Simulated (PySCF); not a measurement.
Gas-phase reaction: TiCl₄.NH₃ + 3 TiCl₄ + 5 OH = 4 TiCl₄.H₂O + NO

Energies from PySCF (xtb for GFN2), thermal terms from the rigid-rotor harmonic-oscillator model, ideal gas at 1 bar. † marks an energy on the PBE0/def2-TZVP geometry and frequencies; other levels use their own. MP2 freezes the core. Open shells (unrestricted): OH (multiplicity 2, electronic degeneracy 4), NO (multiplicity 2, electronic degeneracy 4); the rest are closed-shell singlets. GFN2 has no spin-polarisation term. Spin-orbit splitting is ignored; it lowers the true energy and changes the entropy of OH, NO. B3LYP is the form with VWN-RPA correlation. Adducts (TiCl₄.NH₃, TiCl₄.H₂O) have no counterpoise correction, and HF, PBE, BLYP, B3LYP and PBE0 lack dispersion. TiCl₄.NH₃, TiCl₄.H₂O: computed as isolated molecules; such fragments, hydroxides, amides, oligomers or adducts are transient or little studied in the gas. MP2 isn't extrapolated to the basis-set limit; its ΔH°(298 K) is -1144.5 kJ in def2-SVP and -1132.3 kJ in def2-TZVPP. The harmonic model lacks anharmonicity and excited electronic states, which grow with temperature; levels with a mode under 35 cm⁻¹ are left out. Soft modes under 120 cm⁻¹ make the harmonic entropy rough for TiCl₄.NH₃, TiCl₄, TiCl₄.H₂O.

```tsv
level	ΔE electronic, kJ	ΔH°(298 K), kJ	ΔS°(298 K), J/K	ΔG°(2000 K), kJ
B3LYP/def2-TZVP†	-1020	-973	-475	-84
BLYP/def2-TZVP†	-1045	-997	-475	-108
GFN2-xTB	-1722	-1689	-452	-858
MP2/def2-SVP†	-1192	-1144	-475	-256
MP2/def2-TZVPP†	-1180	-1132	-475	-244
PBE/def2-SVP	-1234	-1186	-491	-263
PBE/def2-TZVP†	-1129	-1081	-475	-193
PBE0/def2-QZVP†	-1049	-1001	-475	-113
PBE0/def2-SVP†	-1136	-1088	-475	-199
LDA/def2-TZVP†	-1440	-1392	-475	-504
ωB97M-V/def2-TZVP†	-1115	-1068	-475	-179
```
ΔH° is lowest at GFN2-xTB and highest at B3LYP/def2-TZVP†. No reference value is set beside these.
